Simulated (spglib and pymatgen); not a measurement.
## Ga₇Ni₃ in Im-3m

Space group Im-3m (No. 229); a = b = c = 8.363 Å, α = β = γ = 90.00°

| atom | site | symmetry | x | y | z |
|---|---|---|---|---|---|
| Ga | 12d | -4m.2 | 0.0000 | 0.2500 | 0.5000 |
| Ga | 16f | .3m | 0.1610 | 0.1610 | 0.1610 |
| Ni | 12e | 4m.m | 0.0000 | 0.0000 | 0.3502 |

### Question
Generate every atomic position in the conventional cell.

### Answer
40 atoms, in fractional coordinates:

```csv
atom,x,y,z
Ga,0.0000,0.2500,0.5000
Ga,0.0000,0.5000,0.2500
Ga,0.0000,0.5000,0.7500
Ga,0.0000,0.7500,0.5000
Ga,0.2500,0.0000,0.5000
Ga,0.2500,0.5000,0.0000
Ga,0.5000,0.0000,0.2500
Ga,0.5000,0.0000,0.7500
Ga,0.5000,0.2500,0.0000
Ga,0.5000,0.7500,0.0000
Ga,0.7500,0.0000,0.5000
Ga,0.7500,0.5000,0.0000
Ga,0.1610,0.1610,0.1610
Ga,0.1610,0.1610,0.8390
Ga,0.1610,0.8390,0.1610
Ga,0.1610,0.8390,0.8390
Ga,0.3390,0.3390,0.3390
Ga,0.3390,0.3390,0.6610
Ga,0.3390,0.6610,0.3390
Ga,0.3390,0.6610,0.6610
Ga,0.6610,0.3390,0.3390
Ga,0.6610,0.3390,0.6610
Ga,0.6610,0.6610,0.3390
Ga,0.6610,0.6610,0.6610
Ga,0.8390,0.1610,0.1610
Ga,0.8390,0.1610,0.8390
Ga,0.8390,0.8390,0.1610
Ga,0.8390,0.8390,0.8390
Ni,0.0000,0.0000,0.3502
Ni,0.0000,0.0000,0.6498
Ni,0.0000,0.3502,0.0000
Ni,0.0000,0.6498,0.0000
Ni,0.1498,0.5000,0.5000
Ni,0.3502,0.0000,0.0000
Ni,0.5000,0.1498,0.5000
Ni,0.5000,0.5000,0.1498
Ni,0.5000,0.5000,0.8502
Ni,0.5000,0.8502,0.5000
Ni,0.6498,0.0000,0.0000
Ni,0.8502,0.5000,0.5000
```

Structure: Materials Project mp-16852, relaxed with DFT. Worked out with spglib and pymatgen to 0.01 Å.
